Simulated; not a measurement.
Input:

Input for the program:
```yaml
crystal:
  periodic: [false, false, false]
  atoms:
    - {symbol: Si, position_ang: [0.01677144, -0.03270897, 0.64257215]}
    - {symbol: Br, position_ang: [2.08842774, -0.29229024, -0.15534413]}
    - {symbol: Br, position_ang: [-0.78801361, 1.96187200, 0.03447643]}
    - {symbol: Br, position_ang: [-1.30712271, -1.65649817, -0.13616115]}
basis:
  gaussian:
    orbitals: def2-TZVPD
hamiltonian:
  xc: {name: wB97X-V}
magnetization: {spin_polarized: true, initial_magnetization: 1}
output: {forces: true}
```

Question: Which total energy does the run end on?

Answer: -8011.31528 Eh (wB97X-V/def2-TZVPD). The basis has 214 functions.

It need not be the lowest isomer of its formula.
